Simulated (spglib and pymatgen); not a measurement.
**Rb$_{3}$CoF$_{6}$ structure problem**

This cell was written in a non-standard basis with a shifted origin.

```
Rb3CoF6
1.0
   -4.23313     5.83370     5.16169
   -1.42509    -3.13627    -5.23738
   -3.73690    -0.41369     5.01614
Co F Rb
1 6 3
Direct
  0.70815   0.96304   0.94507
  0.91623   0.96304   0.52891
  0.50007   0.54688   0.94507
  0.50007   0.96304   0.36123
  0.91623   0.96304   0.94507
  0.91623   0.37920   0.94507
  0.50007   0.96304   0.94507
  0.95815   0.46304   0.44507
  0.45815   0.46304   0.44507
  0.20815   0.96304   0.94507
```

Question: Find the space group, the conventional cell and the occupied Wyckoff positions.

Answer: Cubic, point group m-3m, Pearson symbol cF40; the primitive cell holds 10 atoms. Sites, in one of the equivalent choices of origin:

Space group Fm-3m (No. 225); a = b = c = 8.865 Å, α = β = γ = 90.00°

| atom | site | symmetry | x | y | z |
|---|---|---|---|---|---|
| Rb | 8c | -43m | 0.2500 | 0.2500 | 0.2500 |
| Rb | 4b | m-3m | 0.5000 | 0.5000 | 0.5000 |
| Co | 4a | m-3m | 0.0000 | 0.0000 | 0.0000 |
| F | 24e | 4m.m | 0.0000 | 0.0000 | 0.2081 |

Structure: Materials Project mp-1113630, relaxed with DFT. Analysis: spglib and pymatgen, 0.01 Å.
